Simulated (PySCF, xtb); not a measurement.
C8H8, SMILES C=c1ccc(=C)cc1.

GFN2-xTB (xtb) at its own geometry gives an orbital gap of 2.17 eV and a dipole moment of 0.00 D.

Geometry: B3LYP-D3(BJ)/def2-SVP.

Question: What does r2SCAN/def2-TZVP (PySCF) give? (An estimate is asked for; the answer gives what the named calculation found.)

Answer: gap 2.66 eV (levels -5.22 and -2.55 eV), dipole 0.00 D.
